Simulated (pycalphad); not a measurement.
## Solubility of W in fcc Al

Computed with pycalphad from the COST 507 light-alloy database (1999), at 1 atm. These are 1990s assessments: newer ones move some temperatures and phases. Kinetics are ignored, which matters at the lower temperatures.

Each column gives the W content (at.%) of the matrix in two-phase equilibrium with that one phase alone, all others suspended, so the columns of phases that are not stable there are metastable solubilities; "dissolved" means that the alloy named is a single phase.

```
T (K)  against AL12W  against AL5W  against AL4W  stable phases of Al-4.8W (at.%)
-----  -------------  ------------  ------------  -------------------------------
500           8.5e-5       0.00019       0.00028                      AL12W + fcc
550          0.00027       0.00056       0.00080                      AL12W + fcc
600          0.00069        0.0013        0.0019                      AL12W + fcc
650           0.0016        0.0028        0.0040                      AL12W + fcc
700           0.0031        0.0054        0.0074                      AL12W + fcc
750           0.0057        0.0094         0.013                      AL12W + fcc
800           0.0096         0.015         0.021                      AL12W + fcc
840            0.014         0.022         0.029                      AL12W + fcc
890            0.021         0.032         0.043                      AL12W + fcc
```

Fit ln x(W) against 1/T for the solubility against AL12W (mole fractions, points under 5 at.%).

The slope gives Q ≈ 52 kJ per mole of dissolved W, with a prefactor of about 0.26; the line misses the points by up to 0.038 %.

Database names, with the compositions (at.%) that they take in these runs: AL12W: Al 92 W 8; AL5W: Al 83 W 17; AL4W: Al 80 W 20.
